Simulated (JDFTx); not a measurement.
An input for JDFTx (a modified build) (ZrHg(001), CANDLE, water, 2 M NaCl; bohr, hartree) and the course of its log:

```
lattice \
  5.9488767376 0.0000000000 0.0000000000 \
  0.0000000000 5.9488767376 0.0000000000 \
  0.0000000000 0.0000000000 38.3614403299
coords-type Lattice
ion Hg 0.0000000000 0.0000000000 0.0000000000 0
ion Zr 0.5000000000 0.5000000000 -0.1040212347 0
ion Zr 0.5000000000 0.5000000000 0.1040212347 0
ion-species pseudo/hg_pbe_v1.upf
ion-species pseudo/zr_pbe_v1.upf
elec-cutoff 20 100
elec-ex-corr gga-PBE
coulomb-interaction Slab 001
coulomb-truncation-embed 0 0 0
kpoint-folding 8 8 1
elec-smearing Fermi 0.01
elec-n-bands 27
target-mu -0.097018
electronic-scf nIterations 100 energyDiffThreshold 1e-07
fluid LinearPCM
pcm-variant CANDLE
fluid-solvent H2O
fluid-cation Na+ 2
fluid-anion Cl- 2
fluid-minimize nIterations 400 knormThreshold 1e-12
wavefunction read f0.wfns
elec-initial-eigenvals f0.eigenvals
elec-initial-fillings read f0.fillings
fluid-initial-state f0.fluidState
dump-name f0_u0.$VAR
dump End State Ecomponents EigStats BandEigs Forces ElecDensity IonicPositions Fillings Kpoints Dtot FluidDebug BoundCharge FluidDensity
```

```
[one cycle in 5 is shown, and the last three; fluid-solver lines are left out]
	FillingsUpdate:  mu: -0.097018000  nElectrons: 39.514987
SCF: Cycle:  0   G: -132.565011549364101   dG: +1.535e+00   |Residual|: 1.988e-01   |deigs|: 4.250e-06
	FillingsUpdate:  mu: -0.097018000  nElectrons: 50.545417
SCF: Cycle:  5   G: -98.658743282123282   dG: +3.479e+01   |Residual|: 9.620e-01   |deigs|: 1.258e-01
	FillingsUpdate:  mu: -0.097018000  nElectrons: 49.033157
SCF: Cycle: 10   G: -106.299136536916691   dG: +1.157e+01   |Residual|: 8.661e-01   |deigs|: 2.548e-02
	FillingsUpdate:  mu: -0.097018000  nElectrons: 32.876103
SCF: Cycle: 15   G: -131.770759880365063   dG: -3.811e-01   |Residual|: 1.847e-01   |deigs|: 1.155e-02
	FillingsUpdate:  mu: -0.097018000  nElectrons: 34.467897
SCF: Cycle: 20   G: -133.480537282461057   dG: -1.704e+00   |Residual|: 1.031e-01   |deigs|: 1.067e-02
	FillingsUpdate:  mu: -0.097018000  nElectrons: 35.696839
SCF: Cycle: 25   G: -134.048780304021136   dG: -1.580e-01   |Residual|: 2.538e-02   |deigs|: 3.828e-03
	FillingsUpdate:  mu: -0.097018000  nElectrons: 35.926158
SCF: Cycle: 30   G: -134.092315355862752   dG: -5.561e-04   |Residual|: 8.197e-03   |deigs|: 4.363e-04
	FillingsUpdate:  mu: -0.097018000  nElectrons: 36.724409
SCF: Cycle: 35   G: -134.017743091516564   dG: +7.305e-02   |Residual|: 5.171e-02   |deigs|: 7.011e-03
	FillingsUpdate:  mu: -0.097018000  nElectrons: 34.283367
SCF: Cycle: 40   G: -133.570329283770178   dG: +2.049e-01   |Residual|: 8.572e-02   |deigs|: 6.127e-03
	FillingsUpdate:  mu: -0.097018000  nElectrons: 33.272134
SCF: Cycle: 45   G: -132.009101279656221   dG: +1.126e+00   |Residual|: 1.582e-01   |deigs|: 8.551e-03
	FillingsUpdate:  mu: -0.097018000  nElectrons: 39.087440
SCF: Cycle: 50   G: -133.059673365425368   dG: +8.000e-01   |Residual|: 1.516e-01   |deigs|: 3.561e-02
	FillingsUpdate:  mu: -0.097018000  nElectrons: 39.810797
SCF: Cycle: 55   G: -132.076806134511003   dG: +9.468e-01   |Residual|: 2.322e-01   |deigs|: 1.060e-02
	FillingsUpdate:  mu: -0.097018000  nElectrons: 33.676772
SCF: Cycle: 60   G: -133.064535326749990   dG: +1.008e+00   |Residual|: 1.186e-01   |deigs|: 1.727e-02
	FillingsUpdate:  mu: -0.097018000  nElectrons: 35.582285
SCF: Cycle: 65   G: -134.084188254340802   dG: -5.169e-01   |Residual|: 1.441e-02   |deigs|: 1.321e-02
	FillingsUpdate:  mu: -0.097018000  nElectrons: 33.523262
SCF: Cycle: 70   G: -133.183935037280804   dG: +8.041e-01   |Residual|: 1.155e-01   |deigs|: 2.934e-02
	FillingsUpdate:  mu: -0.097018000  nElectrons: 33.821654
SCF: Cycle: 75   G: -133.539173782752556   dG: -2.872e-01   |Residual|: 8.937e-02   |deigs|: 4.526e-03
	FillingsUpdate:  mu: -0.097018000  nElectrons: 38.443502
SCF: Cycle: 80   G: -132.748411813165461   dG: +1.151e+00   |Residual|: 2.039e-01   |deigs|: 4.248e-02
	FillingsUpdate:  mu: -0.097018000  nElectrons: 36.384142
SCF: Cycle: 85   G: -133.941749091899482   dG: -1.498e-01   |Residual|: 7.414e-02   |deigs|: 6.855e-03
	FillingsUpdate:  mu: -0.097018000  nElectrons: 34.251840
SCF: Cycle: 90   G: -133.868228945577499   dG: +1.026e-02   |Residual|: 5.432e-02   |deigs|: 1.337e-03
	FillingsUpdate:  mu: -0.097018000  nElectrons: 34.384304
SCF: Cycle: 95   G: -133.512058998693675   dG: +5.180e-01   |Residual|: 8.526e-02   |deigs|: 9.836e-03
	FillingsUpdate:  mu: -0.097018000  nElectrons: 36.407775
SCF: Cycle: 97   G: -134.030243555772415   dG: +3.145e-02   |Residual|: 4.724e-02   |deigs|: 4.081e-03
	FillingsUpdate:  mu: -0.097018000  nElectrons: 34.933005
SCF: Cycle: 98   G: -133.954047859938640   dG: +7.620e-02   |Residual|: 4.534e-02   |deigs|: 1.356e-02
	FillingsUpdate:  mu: -0.097018000  nElectrons: 34.956199
SCF: Cycle: 99   G: -134.008922796416527   dG: -5.487e-02   |Residual|: 3.528e-02   |deigs|: 4.604e-03
SCF: None of the convergence criteria satisfied after 100 iterations.
IonicMinimize: Iter:   0  G: -134.008922796416527  |grad|_K:  0.000e+00
IonicMinimize: Converged (|grad|_K<1.000000e-04).
```

This run gave no converged result. The electronic loop ended without meeting its threshold, so the last energy, electron count and forces aren't results.
